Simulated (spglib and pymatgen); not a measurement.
## SnPPd₅ in P4/mmm

Space group P4/mmm (No. 123); a = b = 3.9600 Å, c = 6.9890 Å, α = β = γ = 90.00°

| atom | site | symmetry | x | y | z |
|---|---|---|---|---|---|
| Sn | 1c | 4/mmm | 0.5000 | 0.5000 | 0.0000 |
| P | 1b | 4/mmm | 0.0000 | 0.0000 | 0.5000 |
| Pd | 4i | 2mm. | 0.0000 | 0.5000 | 0.2993 |
| Pd | 1a | 4/mmm | 0.0000 | 0.0000 | 0.0000 |

### Question
Describe the stacking of atomic layers parallel to (001) and the surface mesh of an ideal cut.

### Answer
Surface mesh 3.960 Å × 3.960 Å, angle 90.0°, area 15.68 Å². The stacking repeats (up to a lateral shift) every 6.989 Å. Layers (atoms within 0.1 Å grouped), per mesh:

| layer | height (Å) | atoms | gap to next (Å) |
|---|---|---|---|
| 1 | 0.00 | Pd2 | 1.40 |
| 2 | 1.40 | P | 1.40 |
| 3 | 2.81 | Pd2 | 2.09 |
| 4 | 4.90 | Pd Sn | 2.09 |

Structure: Materials Project mp-1025296, relaxed with DFT. Analysis: spglib and pymatgen, 0.01 Å.
